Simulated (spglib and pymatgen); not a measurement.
```cif
data_Cr4S12Sm4
_chemical_formula_sum 'Sm4 Cr4 S12'
_space_group_name_H-M_alt 'Pnma'
_space_group_IT_number 62
_space_group_name_Hall '-P 2ac 2n'
_cell_length_a 7.80133
_cell_length_b 3.75093
_cell_length_c 12.91935
_cell_angle_alpha 90.000
_cell_angle_beta 90.000
_cell_angle_gamma 90.000
loop_
_space_group_symop_operation_xyz
  'x, y, z'
  '-x, -y, -z'
  '-x+1/2, -y, z+1/2'
  'x+1/2, y, -z+1/2'
  'x+1/2, -y+1/2, -z+1/2'
  '-x+1/2, y+1/2, z+1/2'
  '-x, y+1/2, -z'
  'x, -y+1/2, z'
loop_
_atom_site_label
_atom_site_type_symbol
_atom_site_symmetry_multiplicity
_atom_site_Wyckoff_symbol
_atom_site_fract_x
_atom_site_fract_y
_atom_site_fract_z
_atom_site_occupancy
Sm1 Sm 4 c 0.08580 0.25000 0.17292 1
Cr1 Cr 4 c 0.16262 0.75000 0.44925 1
S1 S 4 c 0.49019 0.25000 0.10778 1
S2 S 4 c 0.15852 0.75000 0.00839 1
S3 S 4 c 0.19390 0.25000 0.78704 1
```

Q: List the strongest reflections for Cu Kα radiation (λ = 1.54184 Å).

A: Simulated powder pattern, Cu Kα, λ = 1.54184 Å (kinematic, ideal powder, no thermal factors, no anomalous dispersion; the 30 strongest lines at most, above 1 %, up to 2θ = 90°):

| 2θ (°) | d (Å) | I/Imax (%) | hkl |
|---|---|---|---|
| 13.26 | 6.678 | 13 | (101) |
| 23.60 | 3.770 | 76 | (103) |
| 23.83 | 3.734 | 64 | (201) |
| 24.72 | 3.602 | 50 | (011) |
| 27.27 | 3.270 | 29 | (111) |
| 29.83 | 2.995 | 42 | (112) |
| 29.94 | 2.984 | 22 | (104) |
| 33.71 | 2.659 | 43 | (113) |
| 33.87 | 2.646 | 60 | (211) |
| 36.01 | 2.494 | 100 | (212) |
| 36.11 | 2.488 | 15 | (204) |
| 36.64 | 2.453 | 38 | (105) |
| 37.27 | 2.412 | 31 | (302) |
| 38.55 | 2.335 | 32 | (114) |
| 42.48 | 2.128 | 45 | (015) |
| 43.66 | 2.073 | 12 | (214) |
| 44.74 | 2.026 | 24 | (304) |
| 47.13 | 1.928 | 13 | (401) |
| 47.50 | 1.914 | 36 | (313) |
| 48.54 | 1.875 | 35 | (020) |
| 52.91 | 1.730 | 14 | (410) |
| 54.48 | 1.684 | 15 | (216) |
| 54.66 | 1.679 | 16 | (123) |
| 54.77 | 1.676 | 14 | (221) |
| 55.05 | 1.668 | 17 | (207) |
| 62.32 | 1.490 | 15 | (125) |
| 62.75 | 1.481 | 13 | (322) |
| 66.50 | 1.406 | 13 | (512) |
| 68.14 | 1.376 | 13 | (324) |
| 76.41 | 1.246 | 13 | (227) |

The structure is the DFT-relaxed one (GGA, GGA+U or r2SCAN) of Materials Project entry mp-15932. (spglib and pymatgen; tolerance 0.01 Å.)
